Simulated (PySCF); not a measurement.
B(AsH2)(H)(OMe) (CH6AsBO), SMILES [AsH2]BOC. Atoms are numbered in the order given.

```xyz
10

B      0.4073     0.4736    -0.6092
As    -0.1938    -0.0412     1.2785
H     -1.6018    -0.4791     0.8850
H     -0.6124     1.3771     1.6581
H      1.1463     1.4223    -0.7756
O      0.0641    -0.3122    -1.6395
C      0.5094    -0.1066    -2.9702
H      1.0582    -0.9997    -3.3074
H     -0.3655     0.0331    -3.6239
H      1.1663     0.7758    -3.0440
```

The structure is a stationary point at B3LYP-D3(BJ)/def2-SVP. This is a generated structure with no PubChem entry under its InChIKey; it may be hypothetical. Other conformers were not sampled.

Two levels are set side by side: PBE/pcSseg-1 (PySCF) and PBE0/pcSseg-1 (PySCF). GIAO shifts against AsH3 (⁷⁵As), BF3 (¹¹B), H2O (¹⁷O), TMS (¹H), TMS (¹³C) at the same level; non-relativistic, no solvent, atoms listed together averaged. Differences are taken from unrounded values.

```tsv
quantity	PBE0
δ(¹¹B) of B1 (ppm)	48.8
δ(⁷⁵As) of As2 (ppm)	86.8
δ(¹H) of H5 (ppm)	6.72
δ(¹⁷O) of O6 (ppm)	212.7
δ(¹³C) of C7 (ppm)	68.3
```

Task: What does PBE give, and how far is it from PBE0? (Estimate from the structure and the level; the computed values follow.)

Result: 
```csv
quantity,PBE,PBE minus PBE0
δ(¹¹B) of B1 (ppm),48.8,0.1
δ(⁷⁵As) of As2 (ppm),100.8,14.0
δ(¹H) of H5 (ppm),6.89,0.17
δ(¹⁷O) of O6 (ppm),233.0,20.4
δ(¹³C) of C7 (ppm),70.6,2.3
```

Rough cost on one machine, each run with all the roots and properties that it gave: PBE0 against PBE within a factor of 2.
